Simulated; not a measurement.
Unnamed-code run on RbLuO2 (P1, 4 atoms in the cell): self-consistent single point.

Method of the run: PBE0, default PAW files made with PBE (plane waves; the unnamed code).

```
CELL_PARAMETERS angstrom
      1.68849     0.97485     6.47431
     -1.68849     0.97485     6.47431
      0.00000    -1.94969     6.47431
ATOMIC_POSITIONS crystal
  Rb 0.99804 0.99954 0.99783
  Lu 0.50626 0.50623 0.49253
  O  0.76928 0.77566 0.78419
  O  0.22642 0.21857 0.22545
```

Reference input (self-consistent single point, DFT, HSE06, plane waves, default PAW files made with PBE): basis.ecutwfc = 420 eV; kpoints.mp_grid.grid = 4 4 4; hamiltonian.xc = hse06; hamiltonian.pseudopotentials = {kind: paw} (the program's default PAW files); scf.occupations.method = fermi_dirac; scf.occupations.width = 0.01 eV. This run's input differs from it in these lines:

Input for the unnamed code:
```diff
@@ -15,3 +15,3 @@
 hamiltonian:
-  xc: hse06
+  xc: pbe0
   pseudopotentials: { kind: paw }
```

The program printed (abridged):

```
   [... inner SCF lines left out ...]
SCF 1 stopped early in 3 iterations: F = -19140.216492 eV  dr2 = 3.99e-5
Functional: x = 0.75 pbe(κ = 0.804, μ = 0.2195149727645171) + 0.25 exact, c = pbe(β = 0.06672455060314922)
Exchange kernel: α = 0.2500, full range, Wigner–Seitz truncation, v(0) = 8323.6548 eV·Å³, q-mesh 4×4×4, nearest image of the exchange supercell L = 13.51 Å, …
SCF 2 stopped early in 8 iterations: F = -19140.067199 eV  dr2 = 2.40e-6
hybrid outer 1: dexx = +2.722e-2 eV, tail = 5.32e-4 eV
   [... lines left out ...]
hybrid outer 2: dexx = +2.275e-6 eV, tail = 2.45e-7 eV, Δε = 8.47e-3 eV (about 4.66e-4 eV left of the loop's levels), ΔF = 6.52e-3 eV/Å (tail 2.03e-3)
Exchange kernel: α = 0.2500, full range, Wigner–Seitz truncation, v(0) = 8323.6548 eV·Å³, q-mesh 4×4×4, nearest image of the exchange supercell L = 13.51 Å, …
SCF 4 converged in 2 iterations: F = -19140.066220 eV  dr2 = 6.17e-10
hybrid outer 3: dexx = +1.612e-9 eV, tail = 1.47e-9 eV, Δε = 1.22e-4 eV (about 2.65e-5 eV left of the loop's levels), ΔF = 1.36e-4 eV/Å (tail 3.21e-4)
hybrid SCF converged: 3 outer / 15 inner (+3 warm-up), last move |dexx| = 1.61e-9 eV, tail = 1.47e-9 eV
Stability not checked (fock_operator)
Free energy (F): -19140.066220 eV
Frozen-core exchange: fock
Internal energy: -19140.066220 eV  (E = F + TS)
E sigma→0 (E₀):  -19140.066220 eV
Fermi energy:    11.514757 eV
--- Forces (eV/Å), atoms counted from 1 ---
  atom   1  Rb     0.00500850    -0.00644903     0.35292181
  atom   2  Lu     0.03545661    -0.26443132    -0.81681311
  atom   3  O      0.09107185     0.19758209    -0.25405003
  atom   4  O     -0.13153407     0.07329547     0.71797011
--- Stress (GPa, compression-positive) ---
        4.435650      -0.149426      -0.499973
       -0.149426       4.452618      -0.296839
       -0.499973      -0.296839       2.368284
  P = ⅓ Tr σ = 3.7522 GPa (37.522 kbar)
  The stress holds the Pulay correction. Without it, at fixed plane waves, as pw.x and ABINIT print it: P = 3.4310 GPa
```

The run converged, with 18 iterations in all over 4 SCF loops. Against the reference run the pressure moves little (3.79 to 3.75 GPa), the largest force moves little (0.857 to 0.859 eV/Å) and the gap on the mesh goes from 4.901 to 5.645 eV.

The starting cell comes from a database of computed structures (which also holds hypothetical and non-ambient phases and stackings), without a prior relaxation at this level. Its atoms were displaced at random from the sites of space group no. 166. Spin-orbit coupling is off. With a pressure of about 4 GPa the cell is away from its equilibrium volume at this level. The unnamed code's pressure includes its estimate of the finite-basis (Pulay) stress.

Cost on one core of a shared machine: roughly 3 min.
